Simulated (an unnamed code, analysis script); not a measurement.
# Fixed-spin-moment curve of BaMn2Sb2

Aim: the energy of BaMn2Sb2 as its total moment is fixed at a series of values, and its answer to a field.

Program: the unnamed code. Level of theory: PBE, PAW set soft_2. Results are calculated unless marked as measured.

In doubt: warnings of the run leave room for a lower electronic state (step 2), so energies may not be the lowest and differences between runs may mislead.

### Step 1. Starting point

It takes space group I4/mmm (No. 139, tetragonal). Conventional cell: a = 4.530 Å, b = 4.530 Å, c = 12.944 Å, α = 90.00°, β = 90.00°, γ = 90.00°. Ba has 8 Sb at 3.66 Å and 8 Mn at 3.95 Å nearest. Mn has 4 Sb at 2.70 Å and 4 Mn at 3.20 Å and 4 Ba at 3.95 Å nearest. Nearest to Sb lie 4 Mn at 2.70 Å and 1 Sb at 3.53 Å and 4 Ba at 3.66 Å. Farther neighbours are not listed.

The cell comes from the Materials Project, a database of computed structures, and the real compound, where it exists, may take another one.

The cell of this run holds 5 atoms, 2 of them with a starting moment; values «a cell» refer to the cell of the run in question.

### Step 2. Starting state

A collinear run comes first: it shows whether moments survive, and how large they are.

input.yaml reads:

```yaml
crystal:
  lattice:
    - [-2.265153, 2.265153, 6.471912]
    - [2.265153, -2.265153, 6.471912]
    - [2.265153, 2.265153, -6.471912]
  atoms:
    - { symbol: Ba, position: [0.0, 0.0, 0.0] }
    - { symbol: Mn, position: [0.75, 0.25, 0.5], spin: 3.5 }
    - { symbol: Mn, position: [0.25, 0.75, 0.5], spin: 3.5 }
    - { symbol: Sb, position: [0.636233, 0.636233, 0.0] }
    - { symbol: Sb, position: [0.363767, 0.363767, 0.0] }
magnetization:
  spin_polarized: true
kpoints:
  mp_grid: { grid: [10, 10, 10] }
hamiltonian:
  xc: pbe
scf:
  occupations: { method: fermi_dirac, width: 0.05 }
  max_iter: 120
  convergence: { dr2_threshold: 1.0e-08 }
output:
  write_density: true
  write_potential: true
  elf: true
  volumetric_format: npy
```

Command:

```console
dft run input.yaml --threads 1 --pin off --max-ram 2560MiB --backend cpu --events-out ev --progress --plain --runs-dir out
```

Numbers of over 12 decimals in the logs are rounded to 6 here.

The program printed:

```text
Engine: dft, aarch64-unknown-linux-gnu
Pseudopotentials: kind: paw
Pseudopotential: Ba, paw, valence charge 10, recommended cutoff 420 eV (normal), Ba.paw
Pseudopotential: Mn, paw, valence charge 15, recommended cutoff 420 eV (normal), Mn.paw
Pseudopotential: Sb, paw, valence charge 15, recommended cutoff 420 eV (normal), Sb.paw
Functional definition: PBE
  parameter kappa = 0.804
  parameter beta = 0.066725
  exchange = pbe_x(kappa = kappa, mu = beta*pi^2/3)
  correlation = pbe_c(beta = beta)
Crystal: 5 atoms, lattice volume = 132.827 Å³
Basis set: ecut = 420 eV, 2573 PW (Γ)
Bands: 47, of which v1, the nominal top of the filled ones, is band 35 counted from 1 (34 counted from 0)
Symmetry: 16 space group operations
Space group: I4/mmm (ITA 139), of the structure as read, at distance tolerance 5.1e-5 Å
Magnetic group: BNS 139.531 (UNI 1191), of the structure as read, at distance tolerance 5.1e-5 Å
k-points: 102 of 1000
Non-local potential: Ba, projectors of the file, l = 0: 3, l = 1: 2, l = 2: 2, l = 3: 2
Non-local potential: Mn, projectors of the file, l = 0: 3, l = 1: 2, l = 2: 3, l = 3: 1
Non-local potential: Sb, projectors of the file, l = 0: 2, l = 1: 2, l = 2: 2, l = 3: 2
PAW form: soft (Blöchl's): semilocal exchange-correlation on the pseudo side does not see the compensation charge
PAW one-centre angular grid: Ba, 194 points (default); XC on 64 Gauss nodes
PAW one-centre angular grid: Mn, 590 points (default); XC on 64 Gauss nodes
PAW one-centre angular grid: Sb, 590 points (default); XC on 64 Gauss nodes
Initial density: superposition of atomic densities (chi_scale 0.1, normalization cell, long waves kept (reshape's long-wave potential 0.01 eV rms))
Starting moments: Σ|m| = 7 μB on 2 of 5 sites
Initial wavefunctions: pseudopotential atomic-orbital guess
Functional: x = pbe(κ = 0.804, μ = 0.219515), c = pbe(β = 0.066725)
SCF iter   1: F=—  HF=-26717.327626 eV  |F-HF|=—  |Δ(HF+E_count)|=         —  Δρ=3.99e-2 (↑3.99e-2 ↓1.93e-2)  dr2=3.77e0  dr2_m=6.98e-1  M=7.651 μB ∫|m|=8.032 μB  β_m=0.30  ethr=3.10e-3  ⟨swp⟩=10.6  Hψ=47310  notcnv=0  defer=50
Mixer restart at iter 1: flushing history
preconditioner: auto → Kerker (q_TF=auto, 2.452 Å⁻¹)  [metal: Δε(μ)=0.015 eV  Ē_g=7.923 eV  σ=0.050 eV  W_gap=0.07  n_scr=32 (ndim 8)  ℏωp=18.2 eV  f_vac=0.000  D(μ)=5.46/eV (n_scr^D=32)]
spin=Collinear: Kerker preconditioning applied to the charge; magnetization (m = ρ↑ − ρ↓) channel mixes plain (no charge-response kernel on spin).
SCF iter   2: F=—  HF=-26717.504710 eV  |F-HF|=—  |Δ(HF+E_count)|=   1.77e-1  Δρ=2.34e-2 (↑2.34e-2 ↓1.36e-2)  dr2=2.00e0  dr2_m=2.25e-1  M=7.560 μB ∫|m|=7.967 μB  β_m=0.54  ethr=3.10e-3  ⟨swp⟩=2.9  Hψ=14093  notcnv=0  defer=533
SCF iter   3: F=—  HF=-26717.716572 eV  |F-HF|=—  |Δ(HF+E_count)|=   2.12e-1  Δρ=5.39e-3 (↑5.39e-3 ↓5.31e-3)  dr2=2.74e-1  dr2_m=2.20e-3  M=7.463 μB ∫|m|=7.931 μB  β_m=0.64  ethr=2.86e-3  ⟨swp⟩=4.2  Hψ=18439  notcnv=0  defer=536
SCF iter   4: F=—  HF=-26717.708202 eV  |F-HF|=—  |Δ(HF+E_count)|=         —  Δρ=5.02e-3 (↑5.02e-3 ↓2.12e-3)  dr2=4.01e-2  dr2_m=7.90e-3  M=7.433 μB ∫|m|=7.923 μB  β_m=0.64  ethr=3.91e-4  ⟨swp⟩=3.2  Hψ=18548  notcnv=0  defer=543
Mixer restart at iter 4: flushing history
SCF iter   5: F=—  HF=-26717.709255 eV  |F-HF|=—  |Δ(HF+E_count)|=   1.05e-3  Δρ=1.52e-3 (↑1.52e-3 ↓1.10e-3)  dr2=1.67e-2  dr2_m=4.00e-4  M=7.490 μB ∫|m|=7.969 μB  β_m=0.63  ethr=5.73e-5  ⟨swp⟩=2.5  Hψ=19050  notcnv=0  defer=543
SCF iter   6: F=—  HF=-26717.708456 eV  |F-HF|=—  |Δ(HF+E_count)|=   7.99e-4  Δρ=1.19e-3 (↑1.12e-3 ↓1.19e-3)  dr2=6.44e-3  dr2_m=5.53e-5  M=7.512 μB ∫|m|=7.986 μB  β_m=0.72  ethr=2.38e-5  ⟨swp⟩=2.1  Hψ=14271  notcnv=0  defer=543
SCF iter   7: F=—  HF=-26717.712136 eV  |F-HF|=—  |Δ(HF+E_count)|=   3.68e-3  Δρ=8.41e-4 (↑8.07e-4 ↓8.41e-4)  dr2=1.05e-3  dr2_m=6.81e-4  M=7.562 μB ∫|m|=8.028 μB  β_m=0.86  ethr=9.21e-6  ⟨swp⟩=2.0  Hψ=18204  notcnv=0  defer=543
SCF iter   8: F=—  HF=-26717.712317 eV  |F-HF|=—  |Δ(HF+E_count)|=   1.81e-4  Δρ=2.15e-4 (↑2.15e-4 ↓1.88e-4)  dr2=2.35e-4  dr2_m=1.50e-6  M=7.575 μB ∫|m|=8.039 μB  β_m=0.93  ethr=1.50e-6  ⟨swp⟩=2.0  Hψ=14820  notcnv=0  defer=543
SCF iter   9: F=—  HF=-26717.712325 eV  |F-HF|=—  |Δ(HF+E_count)|=   8.06e-6  Δρ=3.40e-5 (↑2.98e-5 ↓3.40e-5)  dr2=1.02e-5  dr2_m=9.92e-8  M=7.575 μB ∫|m|=8.039 μB  β_m=0.97  ethr=3.36e-7  ⟨swp⟩=2.0  Hψ=15251  notcnv=0  defer=543
SCF iter  10: F=—  HF=-26717.712331 eV  |F-HF|=—  |Δ(HF+E_count)|=   5.43e-6  Δρ=2.58e-5 (↑8.74e-6 ↓2.58e-5)  dr2=2.83e-6  dr2_m=1.53e-7  M=7.575 μB ∫|m|=8.039 μB  β_m=0.98  ethr=1.46e-8  ⟨swp⟩=2.0  Hψ=14087  notcnv=0  defer=543
SCF iter  11: F=—  HF=-26717.712331 eV  |F-HF|=—  |Δ(HF+E_count)|=   4.10e-7  Δρ=8.68e-6 (↑8.68e-6 ↓4.32e-6)  dr2=3.16e-7  dr2_m=8.42e-9  M=7.575 μB ∫|m|=8.039 μB  β_m=0.99  ethr=4.05e-9  ⟨swp⟩=2.0  Hψ=13683  notcnv=0  defer=543
SCF iter  12: F=—  HF=-26717.712331 eV  |F-HF|=—  |Δ(HF+E_count)|=   2.58e-8  Δρ=2.51e-6 (↑1.31e-6 ↓2.51e-6)  dr2=1.57e-8  dr2_m=2.85e-9  M=7.575 μB ∫|m|=8.039 μB  β_m=0.99  ethr=4.51e-10  ⟨swp⟩=2.0  Hψ=14119  notcnv=0  defer=543
SCF iter  13: F=—  HF=-26717.712331 eV  |F-HF|=—  |Δ(HF+E_count)|=   2.69e-9  Δρ=9.54e-7 (↑8.70e-7 ↓9.54e-7)  dr2=5.26e-9  dr2_m=1.97e-11  M=7.575 μB ∫|m|=8.039 μB  β_m=0.99  ethr=2.25e-11  ⟨swp⟩=2.0  Hψ=15886  notcnv=0  defer=543
SCF iter  14: F=-26717.712331 eV  HF=-26717.712331 eV  |F-HF|=8.00e-11  |Δ(HF+E_count)|=  2.29e-10  Δρ=1.89e-7 (↑1.77e-7 ↓1.89e-7)  dr2=2.51e-10  dr2_m=1.81e-12  M=7.575 μB ∫|m|=8.039 μB  ethr=7.51e-12  ⟨swp⟩=11.4  Hψ=38700  notcnv=0
SCF 1 converged in 14 iterations: F = -26717.712331 eV  dr2 = 2.51e-10
  greatest PAW one-centre occupation: 1.002 electrons in one spin orbital (limit 2), on the Mn atom at site 2 (counted from 0), in its partial waves of l = 1
WARN: an SCF from antiferromagnetic starting moments (0.00, -3.62, 3.62, 0.00, 0.00 Bohr magnetons, atom by atom) was not made, by what the run has read of turns of its moments that order reads lower: the deck asks for what bars it, or types moments that do (magnetization.spin_polarized, in the input reference, names some of the keys), or the run goes by scf.lower_state_search: light, the default, which as a rule tries one only behind a close that has lost an order of both signs, or on which an open d or half-filled 4f shell of a PAW file has lost a moment that was set nearer to Hund's than to what is left; [rest of the remark cut]
SCF converged after 14 iterations
Magnetization: 7.5749 μB (38.7874 up, 31.2126 down)
Absolute magnetization: 8.0502 μB (∫|ρ↑−ρ↓|, with the PAW one-centre terms)
Spin contamination: 0.2983 ħ² per cell (⟨S²⟩ above its minimum at these occupations)
Per-site moments (μB) at R_I (Å): [(0.045549, 1.508382), (3.581470, 1.114469), (3.581470, 1.114469), (-0.057751, 1.114469), (-0.057751, 1.114469)]
Free energy (F): -26717.712331 eV
Harris-Foulkes:  -26717.712331 eV  (|F-HF|=8.00e-11)
Internal energy: -26717.675484 eV  (E = F + TS)
E sigma→0 (E₀):  -26717.693907 eV
Entropy (-TS):   -0.036847 eV (-7.369 meV/atom)
Fermi energy:    10.730623 eV
--- Per-component energies (eV) ---
  E_band       = -943.068322
  E_kinetic    = 1188.981243
  E_local      = -9374.874188  (includes V_loc(G=0)·N_el)
  E_nonlocal   = 1282.442911
  E_hartree    = 4110.384402
  E_xc         = -669.422187
  E_vxc        = -615.433154  (∫ρ·V_xc dr)
  E_paw        = -16990.628690  (= ΣΔE_a)
  E_vpaw       = -1644.952779  (= ΣTr[D̂ρ^β])
  E_aug_tail   = -0.000025  (compensation charges beyond the density's cutoff)
  E_ewald      = -6264.558950
  E_smearing   = -0.036847  (= −TS)
  E_closure    = 0.000000  (closes the sum)
  Σ components = -26717.712331   (vs F -26717.712331, Δ=0.00e0)
--- Band table (eV; the first three rows and the last of 204) ---
  k-point 0 ↑: bands = [... 31 lower, 8.2772, 8.4170, 8.8146, 9.1599, 9.1599, 9.3548, 10.8698, 11.5606, ... 8 higher]
  k-point 1 ↑: bands = [... 31 lower, 8.2979, 8.4193, 8.7563, 8.8023, 9.0873, 9.5360, 10.5041, 10.8835, ... 8 higher]
  k-point 2 ↑: bands = [... 31 lower, 8.2608, 8.3699, 8.5507, 8.6176, 8.8707, 9.5839, 10.0698, 10.2716, ... 8 higher]
  k-point 101 ↓: bands = [... 31 lower, 10.4110, 10.6269, 11.9878, 11.9878, 12.0774, 12.2723, 12.6863, 12.7376, ... 8 higher]
```

It took 2.2 min on 1 thread of Arm Neoverse V1, shared host; peak memory 1.1 GiB.

The column dr2 measures how far the density is from self-consistency, as an energy; F and HF (Harris–Foulkes) agree once it is small.

Spin moment in the atom's sphere by atom:

```csv
atom,spin moment in the atom's sphere (μB)
Ba1,0.05
Mn2,3.58
Mn3,3.58
Sb4,-0.06
Sb5,-0.06
```

Tables count atoms from 1; parts of the log count from 0.

The run ends ferromagnetic, with a net moment of 7.58 μB a cell. Only this order was typed.

Spin density in the ac plane of the conventional cell at fractional y = 0.000, with atoms of Ba and Mn and Sb within 0.2 Å of it.

Ten even steps from '0' (0.0 e/Å³) to '9' (5.0 e/Å³), each cell a mean:
```
00000000000000
00000000000000
00000000000000
00000000000000
00000011000000
00000279400000
00000156300000
00000000000000
00000000000000
00000000000000
00000000000000
00000000000000
00000000000000
00000000000000
00000000000000
00000000000000
00000011000000
00000279400000
00000156300000
00000000000000
00000000000000
00000000000000
00000000000000
00000000000000
```
Columns run along a (4.5 Å), rows up along c (12.9 Å), edges of the conventional cell, whose origin can differ from the input's. Atoms in or near the plane, at fractional coordinates: Ba at (0.00, 0.00), Mn at (0.50, 0.75), Mn at (0.50, 0.25), Sb at (0.00, 0.64), Sb at (0.00, 0.36).

Valence density in the ac plane of the conventional cell at fractional y = 0.000, with atoms of Ba and Mn and Sb within 0.2 Å of it. It is the smooth field of the valence electrons, not physical close to the nuclei.

Ten steps, logarithmic in the rise over the least value, from '0' (0 e/Å³) to '9' (20 e/Å³), each cell a mean:
```
34421000001343
33210000000133
10000000000001
00000011000000
00001355420000
00012699841100
22112589741112
65321233212246
98421100012369
76321000001247
22110000000122
11000000000001
11000000000011
43210000001123
87421000011358
97421111112368
54222355421234
11112699841111
00012589731000
00001233210000
00000000000000
21100000000011
44310000001234
23421000001343
```
Columns run along a (4.5 Å), rows up along c (12.9 Å), edges of the conventional cell, whose origin can differ from the input's. Atoms in or near the plane, at fractional coordinates: Ba at (0.00, 0.00), Mn at (0.50, 0.75), Mn at (0.50, 0.25), Sb at (0.00, 0.64), Sb at (0.00, 0.36).

ELF in the ac plane of the conventional cell at fractional y = 0.000, with atoms of Ba and Mn and Sb within 0.2 Å of it. It is the smooth field of the valence electrons, not physical close to the nuclei.

Values, 24 rows by 14 columns, each cell a mean:
```
0.27 0.57 0.85 0.75 0.30 0.06 0.05 0.05 0.04 0.12 0.55 0.84 0.77 0.37
0.81 0.79 0.66 0.36 0.11 0.07 0.11 0.13 0.09 0.07 0.20 0.53 0.75 0.80
0.34 0.27 0.16 0.08 0.10 0.16 0.20 0.21 0.18 0.13 0.08 0.10 0.21 0.32
0.07 0.08 0.10 0.14 0.17 0.18 0.17 0.17 0.17 0.18 0.16 0.12 0.09 0.08
0.21 0.21 0.20 0.17 0.15 0.23 0.36 0.39 0.29 0.17 0.15 0.19 0.21 0.21
0.39 0.38 0.32 0.18 0.18 0.49 0.77 0.82 0.65 0.31 0.14 0.25 0.36 0.39
0.37 0.41 0.45 0.33 0.19 0.41 0.67 0.72 0.56 0.27 0.23 0.42 0.44 0.38
0.14 0.21 0.35 0.47 0.36 0.21 0.24 0.26 0.22 0.27 0.45 0.42 0.28 0.16
0.00 0.04 0.26 0.44 0.58 0.40 0.23 0.20 0.30 0.51 0.53 0.36 0.14 0.01
0.11 0.19 0.36 0.52 0.61 0.44 0.25 0.20 0.33 0.55 0.59 0.44 0.28 0.14
0.40 0.44 0.51 0.55 0.45 0.26 0.13 0.11 0.18 0.36 0.52 0.54 0.48 0.41
0.39 0.38 0.35 0.29 0.19 0.10 0.05 0.04 0.07 0.14 0.24 0.32 0.37 0.39
0.43 0.44 0.43 0.37 0.25 0.13 0.07 0.06 0.09 0.19 0.32 0.40 0.43 0.43
0.33 0.38 0.48 0.58 0.53 0.33 0.17 0.14 0.24 0.44 0.57 0.53 0.43 0.34
0.04 0.11 0.32 0.48 0.61 0.46 0.27 0.22 0.35 0.56 0.57 0.40 0.21 0.07
0.01 0.07 0.27 0.45 0.53 0.34 0.20 0.18 0.25 0.45 0.53 0.37 0.16 0.02
0.22 0.28 0.39 0.45 0.28 0.24 0.35 0.39 0.29 0.22 0.39 0.45 0.34 0.25
0.41 0.44 0.43 0.27 0.19 0.48 0.76 0.82 0.65 0.30 0.18 0.37 0.45 0.42
0.34 0.33 0.27 0.17 0.17 0.42 0.68 0.73 0.57 0.27 0.14 0.22 0.31 0.33
0.15 0.16 0.18 0.17 0.15 0.18 0.24 0.26 0.21 0.16 0.16 0.18 0.17 0.16
0.08 0.07 0.08 0.11 0.16 0.19 0.19 0.19 0.19 0.18 0.14 0.09 0.07 0.08
0.54 0.46 0.28 0.11 0.08 0.13 0.18 0.19 0.16 0.10 0.09 0.19 0.38 0.51
0.74 0.81 0.78 0.51 0.15 0.06 0.08 0.10 0.07 0.08 0.31 0.67 0.82 0.76
0.10 0.42 0.84 0.79 0.35 0.06 0.04 0.04 0.04 0.15 0.61 0.86 0.70 0.20
```
Columns run along a (4.5 Å), rows up along c (12.9 Å), edges of the conventional cell, whose origin can differ from the input's. Atoms in or near the plane, at fractional coordinates: Ba at (0.00, 0.00), Mn at (0.50, 0.75), Mn at (0.50, 0.25), Sb at (0.00, 0.64), Sb at (0.00, 0.36).

### Step 3. The same state on a denser mesh

Levels at the Fermi energy are partly filled, so moments and energy differences can hang on the k-mesh, and the state is solved again on a denser one.

input.yaml, the sections that differ from step 2:

```yaml
crystal:
  lattice:
    - [-2.265153, 2.265153, 6.471912]
    - [2.265153, -2.265153, 6.471912]
    - [2.265153, 2.265153, -6.471912]
  atoms:
    - { symbol: Ba, position: [0.0, 0.0, 0.0] }
    - { symbol: Mn, position: [0.75, 0.25, 0.5], spin: 3.58 }
    - { symbol: Mn, position: [0.25, 0.75, 0.5], spin: 3.58 }
    - { symbol: Sb, position: [0.636233, 0.636233, 0.0] }
    - { symbol: Sb, position: [0.363767, 0.363767, 0.0] }
kpoints:
  mp_grid: { grid: [12, 12, 12] }
basis:
  ecutwfc: 420.0
checkpoint:
  read: start
  write: ck
  compress: false
  write_wavefunctions: false
  write_every: 100000
# magnetization, hamiltonian, scf: as in step 2
# output: removed
```

Command:

```console
dft run input.yaml --threads 2 --pin off --max-ram 5120MiB --backend cpu --events-out ev --progress --plain --runs-dir out
```

The program printed:

```text
[...]
Absolute magnetization: 8.0693 μB (∫|ρ↑−ρ↓|, with the PAW one-centre terms)
[...]
Per-site moments (μB) at R_I (Å): [(0.046983, 1.508382), (3.588972, 1.114469), (3.588972, 1.114469), (-0.056324, 1.114469), (-0.056324, 1.114469)]
Free energy (F): -26717.714072 eV
[...]
Internal energy: -26717.678120 eV  (E = F + TS)
E sigma→0 (E₀):  -26717.696096 eV
Entropy (-TS):   -0.035952 eV (-7.190 meV/atom)
Fermi energy:    10.727653 eV
[...]
[key lines of the parts left out:]
SCF converged after 7 iterations
Magnetization: 7.6046 μB (38.8023 up, 31.1977 down)
```

Wall time 54 s (2 threads); peak memory 1.5 GiB.

Spin moment in the atom's sphere by atom:

```csv
atom,spin moment in the atom's sphere (μB)
Ba1,0.05
Mn2,3.59
Mn3,3.59
Sb4,-0.06
Sb5,-0.06
```

The run ends ferromagnetic, with a net moment of 7.61 μB a cell, against 7.58 μB on the first mesh.

### Step 4. The non-magnetic reference

The state without spin is the zero of E(M).

input.yaml, the sections that differ from step 3:

```yaml
crystal:
  lattice:
    - [-2.265153, 2.265153, 6.471912]
    - [2.265153, -2.265153, 6.471912]
    - [2.265153, 2.265153, -6.471912]
  atoms:
    - { symbol: Ba, position: [0.0, 0.0, 0.0] }
    - { symbol: Mn, position: [0.75, 0.25, 0.5] }
    - { symbol: Mn, position: [0.25, 0.75, 0.5] }
    - { symbol: Sb, position: [0.636233, 0.636233, 0.0] }
    - { symbol: Sb, position: [0.363767, 0.363767, 0.0] }
# kpoints, hamiltonian, scf, basis: as in step 3
# magnetization: removed
# checkpoint: removed
```

Command:

```console
dft run input.yaml --threads 1 --pin off --max-ram 2560MiB --backend cpu --events-out ev --progress --plain --runs-dir out
```

The program printed:

```text
basis.fft_grid_basis auto: the FFT boxes are laid along the combinations [[1, 0, 1], [0, 1, 1], [0, 0, 1]] of the cell's own vectors, 4.530, 4.530 and 7.221 Å long. The dense box has 32×32×50 points. Along the cell's own vectors, as sized, it would have 50×50×50, 2.44 times as many. Of the 16 symmetry operations that the crystal satisfies within crystal.symmetry.tolerance (time reversal apart; of a slab, those that k [...]
[...]
Crystal: 5 atoms, lattice volume = 132.827 Å³
Basis set: ecut = 420 eV, 2573 PW (Γ), FFT grids on a1+a3, a2+a3, a3
Bands: 40, of which v1, the nominal top of the filled ones, is band 35 counted from 1 (34 counted from 0)
Symmetry: 16 space group operations
[...]
k-points: 163 of 1728
[...]
SCF iter   1: F=—  HF=-26715.803212 eV  |F-HF|=—  |Δ(HF+E_count)|=         —  Δρ=3.90e-3  dr2=2.36e-2  ethr=1.77e-3  ⟨swp⟩=7.7  Hψ=26596  notcnv=0
[...]
SCF iter  10: F=-26715.803910 eV  HF=-26715.803910 eV  |F-HF|=8.15e-10  |Δ(HF+E_count)|=  4.66e-10  Δρ=7.34e-7  dr2=1.04e-9  ethr=1.43e-11  ⟨swp⟩=2.0  Hψ=12881  notcnv=0
SCF 1 converged in 10 iterations: F = -26715.803910 eV  dr2 = 1.04e-9
[...]
SCF converged after 10 iterations
Free energy (F): -26715.803910 eV
[...]
Internal energy: -26715.700415 eV  (E = F + TS)
E sigma→0 (E₀):  -26715.752163 eV
Entropy (-TS):   -0.103495 eV (-20.699 meV/atom)
Fermi energy:    10.365615 eV
[...]
```

It took 49 s on 1 thread; peak memory 0.86 GiB.

The free collinear run lies 1910 meV below it.

### Step 5. Without spin, levels printed

Changes to input.yaml since step 4:

```diff
@@ -21 +21,3 @@
   ecutwfc: 420.0
+output:
+  eigenvalues: true
```

The program printed:

```text
[...]
Crystal: 5 atoms, lattice volume = 132.827 Å³
Basis set: ecut = 420 eV, 2573 PW (Γ), FFT grids on a1+a3, a2+a3, a3
Bands: 42, of which v1, the nominal top of the filled ones, is band 35 counted from 1 (34 counted from 0)
Symmetry: 16 space group operations
[...]
k-points: 163 of 1728
[...]
--- Band table (eV; the first three rows and the last of 163) ---
  k-point 0: bands = [... 31 lower, 10.0402, 10.0712, 10.5257, 10.5257, 10.5761, 10.8406, 11.0705, 12.2037, ... 3 higher]
  k-point 1: bands = [... 31 lower, 10.0543, 10.0964, 10.4595, 10.4876, 10.5185, 10.8328, 11.1059, 11.7228, ... 3 higher]
  k-point 2: bands = [... 31 lower, 10.0459, 10.1038, 10.3012, 10.3801, 10.3934, 10.8238, 11.1646, 11.2606, ... 3 higher]
  k-point 162: bands = [... 31 lower, 9.6156, 10.2190, 10.5846, 10.6739, 10.6739, 10.8806, 11.0704, 11.6341, ... 3 higher]
[key lines of the parts left out:]
SCF converged after 10 iterations
Free energy (F): -26715.803910 eV
Fermi energy:    10.365616 eV
```

Elapsed: 53 s, on 1 thread; peak memory 0.87 GiB.

(Continued in part 2 of 2.)

[Logs and program files are shortened in this print: banners, set-up blocks, solver, clock and traceback lines can be left out without a mark of their own.]

[Logs are printed without paths, hosts, clocks, repeated set-up lines and the standing remarks that a program may print on its own settings, such as how far it seeks lower states.]

[Hosts, paths, dates, database ids (printed as entryN), source tags and the programs' standing remarks are cut or masked in the printed files.]
